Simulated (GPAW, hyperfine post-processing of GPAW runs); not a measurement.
# Reading the 7Li spectrum of LiFeF4

Calculated values: DFT, revPBE+U, plane-wave PAW, GPAW setups, collinear spin, scalar-relativistic (GPAW), contact and point-dipole shifts scaled to 320 K with Θ = 0 K (a pure Curie law); spin-only moments, above the ordering temperature.

```cif
data_structure
_symmetry_space_group_name_H-M 'P 1'
_symmetry_Int_Tables_number 1
_cell_length_a 5.1028
_cell_length_b 5.1028
_cell_length_c 6.3138
_cell_angle_alpha 90.000
_cell_angle_beta 90.000
_cell_angle_gamma 108.307
_cell_volume 156.08
loop_
_atom_site_label
_atom_site_type_symbol
_atom_site_fract_x
_atom_site_fract_y
_atom_site_fract_z
_atom_site_occupancy
Fe1 Fe 0.00000 0.00000 0.50000 1
Fe2 Fe 0.00000 0.00000 0.00000 1
F3 F 0.76905 0.78927 0.74993 1
F4 F 0.78927 0.76905 0.25007 1
F5 F 0.22759 0.77241 0.98616 1
F6 F 0.22767 0.77233 0.51331 1
F7 F 0.77233 0.22767 0.48669 1
F8 F 0.77241 0.22759 0.01384 1
F9 F 0.21073 0.23095 0.74993 1
F10 F 0.23095 0.21073 0.25007 1
Li11 Li 0.36504 0.63496 0.74987 1
Li12 Li 0.63496 0.36504 0.25013 1
```

7Li MAS at 9.4 T (155.6 MHz), 20 kHz, 320 K; contact and dipolar shift alone, no orbital or quadrupolar part; lines under 1.5 % of the strongest are left out. NMR lines, with heights relative to the strongest:

```tsv
position (ppm)	intensity
-195.8	3.6
-67.3	11
61.3	25
189.9	47
318.5	53
447.0	54
575.6	34
704.2	67
832.7	79
961.3	92
1089.9	100
1218.5	85
1347.0	60
1475.6	28
1604.2	9.3
1732.8	2.6
```

Q: Find the isotropic shifts among the lines and assign them to the Li sites.

Sidebands are spaced by 129 ppm (the spinning rate over the resonance of 155.6 MHz). An isotropic line need not be the tallest: it is the area-weighted centre of its own family of sidebands, and the one that stays put when the rate is changed. Isotropic shifts: 833 ppm for atom 11 and the 1 atom equivalent to it (6 Fe through links of 124 to 130° (6)), reduced anisotropy -885 ppm.

Measured cost of this study's runs, whether or not they are used above (GPAW, LiFeF4, 12 atoms, k-mesh 4×4×3), all on 4 MPI ranks of Arm Neoverse V1, shared host:

| run | level | cutoff | runs | wall time |
| --- | --- | --- | --- | --- |
| SCF | revPBE+U, spin-polarised | 500 eV | 6 | 80 s to 1.9 min each |
| relaxation | revPBE+U, spin-polarised | 500 eV | 1 | 6.1 min |
| SCF | LDA+U, spin-polarised | 500 eV | 1 | 89 s |
| SCF | revPBE+U, spin-polarised | 650 eV | 1 | 89 s |

[Logs are printed without paths, hosts, clocks, repeated set-up lines and the standing remarks that a program may print on its own settings, such as how far it seeks lower states.]

[Hosts, paths, dates, database ids (printed as entryN), source tags and the programs' standing remarks are cut or masked in the printed files.]
